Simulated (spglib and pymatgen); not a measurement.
Space group C2/c (No. 15); a = 10.196 Å, b = 9.035 Å, c = 5.594 Å, α = γ = 90.00°, β = 107.81°

| atom | site | symmetry | x | y | z |
|---|---|---|---|---|---|
| Na | 4e | 2 | 0.0000 | 0.7000 | 0.2500 |
| Fe | 4e | 2 | 0.0000 | 0.0972 | 0.2500 |
| Ge | 8f | 1 | 0.2131 | 0.4070 | 0.2738 |
| O | 8f | 1 | 0.1412 | 0.2308 | 0.2021 |
| O | 8f | 1 | 0.1051 | 0.0799 | 0.6290 |
| O | 8f | 1 | 0.3607 | 0.0050 | 0.5146 |

Task: Do the factor-group analysis of the Γ-point phonons.

Result: Point group 2/m, 20 atoms in the primitive cell, 60 modes. Γ = 14Ag + 16Bg + 14Au + 16Bu. Acoustic: Au + 2Bu. IR active: 13Au + 14Bu. Raman active: 14Ag + 16Bg. Silent: none. (Labels as in phonopy's character tables, standard setting.)

Coordinates from mp-22614 of the Materials Project (computed, not measured). (spglib and pymatgen; tolerance 0.01 Å.)
